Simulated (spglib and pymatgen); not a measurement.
Simulated powder pattern, Cu Kα1, λ = 1.54056 Å (kinematic, ideal powder, no thermal factors, no anomalous dispersion; the 14 strongest lines at most, above 1 %, up to 2θ = 90°):

```
2θ (°)  I/Imax (%)
------  ----------
21.89           26
25.06           41
32.90          100
38.40           53
43.17          9.2
46.40          7.7
49.69          8.1
51.44           26
54.91          5.4
61.75          6.4
64.49           20
65.98           22
69.44          7.8
82.33          6.4
```

Problem. Pick the candidate that matches the pattern.
(A) LiDySn, P6₃mc (No. 186), a = b = 9.3696 Å, c = 7.3333 Å, α = β = 90.00°, γ = 120.00°
(B) LiGdSn, P6₃mc (No. 186), a = b = 9.4548 Å, c = 7.4555 Å, α = β = 90.00°, γ = 120.00°
(C) LiTmSn, P6₃mc (No. 186), a = b = 9.2446 Å, c = 7.1973 Å, α = β = 90.00°, γ = 120.00°
(D) LiNdSn, P6₃mc (No. 186), a = b = 9.5534 Å, c = 7.6804 Å, α = β = 90.00°, γ = 120.00°

Solution. A, LiDySn, P6₃mc (No. 186), a = b = 9.3696 Å, c = 7.3333 Å, α = β = 90.00°, γ = 120.00°

Other candidates: LiTmSn, DFT-relaxed, Materials Project mp-18189; LiNdSn, DFT-relaxed, Materials Project mp-1191015; LiGdSn, DFT-relaxed, Materials Project mp-1191877.

Coordinates from mp-1192210 of the Materials Project (computed, not measured). (spglib and pymatgen; tolerance 0.01 Å.)
